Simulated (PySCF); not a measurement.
Gas-phase reaction: 2 Al(CH3)F2 → AlF3 + CH + CH2F + AlH3

Computed with PySCF and rigid-rotor harmonic-oscillator thermochemistry at 1 bar. † marks an energy on the PBE0/def2-TZVP geometry and frequencies; other levels use their own. 6-31G* has spherical d functions here. Open shells (unrestricted): CH (multiplicity 2), CH2F (multiplicity 2); the rest are closed-shell singlets. Spin-orbit splitting is ignored; it lowers the true energy and changes the entropy of CH. B3LYP is the form with VWN-RPA correlation. Al(CH3)F2, CH2F, AlH3: computed as isolated molecules; such fragments, hydroxides, amides, oligomers or adducts are transient or little studied in the gas. Warning, spin contamination: CH (B3LYP/def2-TZVP†, BLYP/def2-TZVP†, PBE/def2-TZVP†, PBE0/def2-SVP†, LDA/def2-TZVP†).

| level | ΔH°(298 K), kJ |
|---|---|
| B3LYP/6-31G* | 1145 |
| B3LYP/def2-TZVP† | 1134 |
| BLYP/def2-TZVP† | 1119 |
| PBE/def2-TZVP† | [?] |
| PBE0/def2-SVP† | [?] |
| LDA/def2-TZVP† | [?] |

Question: Fill in the missing entries.

Answer: 
- PBE/def2-TZVP†, ΔH°(298 K), kJ: 1181
- PBE0/def2-SVP†, ΔH°(298 K), kJ: 1182
- LDA/def2-TZVP†, ΔH°(298 K), kJ: 1312
